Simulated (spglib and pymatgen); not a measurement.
Space group P4/nbm, origin choice 1 (No. 125); a = 10.5205 Å, b = 10.5205 Å, c = 5.0829 Å, α = 90.00°, β = 90.00°, γ = 90.00°

```
atom  site  symmetry       x       y       z
----  ----  --------  ------  ------  ------
Ca      2b       422  0.5000  0.5000  0.5000
V       8k       .2.  0.0000  0.2763  0.0000
Ag      4f     ..2/m  0.2500  0.2500  0.5000
O      16n         1  0.1891  0.0684  0.2416
O       8m       ..m  0.1206  0.3794  0.1447
```

Q: With the formal charges Ca +2, V +5, Ag +1, O -2, give the electrostatic site potentials and the Ewald energy per formula unit.

A: Ewald energy -873.23 eV per CaV4(AgO6)2 (-84254 kJ/mol). Potentials: Ca (2b) -27.60 V, V (8k) -50.75 V, Ag (4f) -14.76 V, O (16n) 23.83 V, O (8m) 33.16 V (zero of potential: the cell average). This is the point-charge term alone, without repulsion, polarisation or covalency.

Coordinates from mp-16967 of the Materials Project (computed, not measured). Worked out with spglib and pymatgen to 0.01 Å.
